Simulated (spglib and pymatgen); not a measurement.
Space group P6₃/mmc (No. 194); a = b = 3.4723 Å, c = 13.6119 Å, α = β = 90.00°, γ = 120.00°

| atom | site | symmetry | x | y | z |
|---|---|---|---|---|---|
| Cs | 2d | -6m2 | 0.6667 | 0.3333 | 0.2500 |
| Tm | 2a | -3m. | 0.0000 | 0.0000 | 0.0000 |
| O | 4f | 3m. | 0.3333 | 0.6667 | 0.0809 |

Problem. Compute the powder pattern for Cu Kα radiation (λ = 1.54184 Å).

Solution. Simulated powder pattern, Cu Kα, λ = 1.54184 Å (kinematic, ideal powder, no thermal factors, no anomalous dispersion; the 30 strongest lines at most, above 1 %, up to 2θ = 90°):

| 2θ (°) | I/Imax (%) | hkl |
|---|---|---|
| 13.01 | 8.9 | (0002) |
| 26.19 | 46 | (0004) |
| 29.71 | 9.5 | (1 0 -1 0) |
| 30.44 | 22 | (1 0 -1 1) |
| 32.55 | 100 | (1 0 -1 2) |
| 35.82 | 30 | (1 0 -1 3) |
| 40.01 | 15 | (1 0 -1 4) |
| 44.91 | 7.4 | (1 0 -1 5) |
| 50.39 | 36 | (1 0 -1 6) |
| 52.72 | 27 | (1 1 -2 0) |
| 53.88 | 6.3 | (0008) |
| 54.55 | 1.6 | (1 1 -2 2) |
| 56.34 | 4.2 | (1 0 -1 7) |
| 59.80 | 28 | (1 1 -2 4) |
| 62.11 | 3.0 | (2 0 -2 1) |
| 62.74 | 4.0 | (1 0 -1 8) |
| 63.35 | 15 | (2 0 -2 2) |
| 65.39 | 4.6 | (2 0 -2 3) |
| 68.19 | 3.0 | (2 0 -2 4) |
| 69.58 | 3.7 | (1 0 -1 9) |
| 71.71 | 1.9 | (2 0 -2 5) |
| 75.92 | 11 | (2 0 -2 6) |
| 76.88 | 8.9 | (1 0 -1 10) |
| 78.75 | 13 | (1 1 -2 8) |
| 80.80 | 1.5 | (2 0 -2 7) |
| 85.63 | 2.2 | (0 0 0 12) |
| 85.79 | 2.6 | (2 1 -3 1) |
| 86.35 | 1.7 | (2 0 -2 8) |
| 86.89 | 13 | (2 1 -3 2) |
| 88.73 | 4.0 | (2 1 -3 3) |

Structure: Materials Project mp-753799, relaxed with DFT. (spglib and pymatgen; tolerance 0.01 Å.)
